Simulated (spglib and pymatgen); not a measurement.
```cif
data_Dy2In2Zn2
_chemical_formula_sum 'Dy2 Zn2 In2'
_space_group_name_H-M_alt 'P63/mmc'
_space_group_IT_number 194
_space_group_name_Hall '-P 6c 2c'
_cell_length_a 4.61243
_cell_length_b 4.61243
_cell_length_c 7.29389
_cell_angle_alpha 90.000
_cell_angle_beta 90.000
_cell_angle_gamma 120.000
loop_
_atom_site_label
_atom_site_type_symbol
_atom_site_symmetry_multiplicity
_atom_site_Wyckoff_symbol
_atom_site_fract_x
_atom_site_fract_y
_atom_site_fract_z
_atom_site_occupancy
Dy1 Dy 2 a 0.00000 0.00000 0.00000 1
Zn1 Zn 2 d 0.66667 0.33333 0.25000 1
In1 In 2 c 0.33333 0.66667 0.25000 1
```

Q: Decompose the zone-centre vibrations into irreducible representations and say which are IR or Raman active.

A: Point group 6/mmm, 6 atoms in the primitive cell, 18 modes. Γ = 2B1g + 2E2g + 3A2u + B2u + 3E1u + E2u. Acoustic: A2u + E1u. IR active: 2A2u + 2E1u. Raman active: 2E2g. Silent: 2B1g + B2u + E2u. (Labels as in phonopy's character tables, standard setting.)

Coordinates from mp-1018681 of the Materials Project (computed, not measured). Worked out with spglib and pymatgen to 0.01 Å.
